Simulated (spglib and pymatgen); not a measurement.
TiPOs structure problem

```cif
data_Os3P3Ti3
_chemical_formula_sum 'Ti3 P3 Os3'
_space_group_name_H-M_alt 'P-62m'
_space_group_IT_number 189
_space_group_name_Hall 'P -6 -2'
_cell_length_a 6.23225
_cell_length_b 6.23225
_cell_length_c 3.70937
_cell_angle_alpha 90.000
_cell_angle_beta 90.000
_cell_angle_gamma 120.000
loop_
_atom_site_label
_atom_site_type_symbol
_atom_site_symmetry_multiplicity
_atom_site_Wyckoff_symbol
_atom_site_fract_x
_atom_site_fract_y
_atom_site_fract_z
_atom_site_occupancy
Ti1 Ti 3 g 0.41699 0.41699 0.50000 1
P1 P 2 c 0.33333 0.66667 0.00000 1
P2 P 1 b 0.00000 0.00000 0.50000 1
Os1 Os 3 f 0.00000 0.25326 0.00000 1
```

Task: List the strongest reflections for Cu Kα1 radiation (λ = 1.54056 Å).

Result: Simulated powder pattern, Cu Kα1, λ = 1.54056 Å (kinematic, ideal powder, no thermal factors, no anomalous dispersion; the 30 strongest lines at most, above 1 %, up to 2θ = 90°):

| 2θ (°) | d (Å) | I/Imax (%) | hkl |
|---|---|---|---|
| 16.41 | 5.397 | 33 | (1 0 -1 0) |
| 23.97 | 3.709 | 45 | (0001) |
| 28.62 | 3.116 | 49 | (1 1 -2 0) |
| 29.19 | 3.057 | 19 | (1 0 -1 1) |
| 33.17 | 2.699 | 2.6 | (2 0 -2 0) |
| 37.67 | 2.386 | 100 | (1 1 -2 1) |
| 41.34 | 2.182 | 38 | (2 0 -2 1) |
| 44.37 | 2.040 | 61 | (2 1 -3 0) |
| 49.08 | 1.855 | 21 | (0002) |
| 50.70 | 1.799 | 11 | (3 0 -3 0) |
| 51.05 | 1.788 | 53 | (2 1 -3 1) |
| 52.10 | 1.754 | 3.8 | (1 0 -1 2) |
| 56.83 | 1.619 | 5.2 | (3 0 -3 1) |
| 57.80 | 1.594 | 15 | (1 1 -2 2) |
| 61.94 | 1.497 | 3.3 | (3 1 -4 0) |
| 64.85 | 1.436 | 3.4 | (2 2 -4 1) |
| 67.41 | 1.388 | 7.4 | (3 1 -4 1) |
| 68.29 | 1.372 | 34 | (2 1 -3 2) |
| 69.62 | 1.349 | 12 | (4 0 -4 0) |
| 73.24 | 1.291 | 7.3 | (3 0 -3 2) |
| 74.81 | 1.268 | 16 | (4 0 -4 1) |
| 76.94 | 1.238 | 8.8 | (3 2 -5 0) |
| 77.07 | 1.236 | 2.1 | (0003) |
| 81.69 | 1.178 | 2.7 | (4 1 -5 0) |
| 81.97 | 1.175 | 25 | (3 2 -5 1) |
| 82.79 | 1.165 | 3.0 | (3 1 -4 2) |
| 84.17 | 1.149 | 10 | (1 1 -2 3) |
| 86.51 | 1.124 | 4.5 | (2 0 -2 3) |
| 86.66 | 1.123 | 3.9 | (4 1 -5 1) |
| 89.81 | 1.091 | 13 | (4 0 -4 2) |

Coordinates from mp-1095128 of the Materials Project (computed, not measured). Worked out with spglib and pymatgen to 0.01 Å.
